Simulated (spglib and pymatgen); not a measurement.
Space group F-43m (No. 216); a = b = c = 7.0137 Å, α = β = γ = 90.00°

```
atom  site  symmetry       x       y       z
----  ----  --------  ------  ------  ------
Lu      4d      -43m  0.7500  0.7500  0.7500
In      4a      -43m  0.0000  0.0000  0.0000
Co     16e       .3m  0.3748  0.3748  0.3748
```

In the conventional cell, repeated periodically, the Lu atom at (0.7500, 0.7500, 0.7500) of the first cell is removed; no atom relaxes.

Give the symmetry of the changed crystal and its independent sites.

Cubic, point group -43m (order 24, from 24), Pearson symbol cP23. Geometry alone; nothing is said of energy. Sites in one of the equivalent settings:

Space group P-43m (No. 215); a = b = c = 7.014 Å, α = β = γ = 90.00°

| atom | site | symmetry | x | y | z |
|---|---|---|---|---|---|
| Lu | 3d | -42.m | 0.0000 | 0.0000 | 0.5000 |
| In | 4e | .3m | 0.7500 | 0.7500 | 0.7500 |
| Co | 12i | ..m | 0.1248 | 0.3752 | 0.3752 |
| Co | 4e | .3m | 0.1248 | 0.1248 | 0.1248 |

Structure: Materials Project mp-1025033, relaxed with DFT. (spglib and pymatgen; tolerance 0.01 Å.)
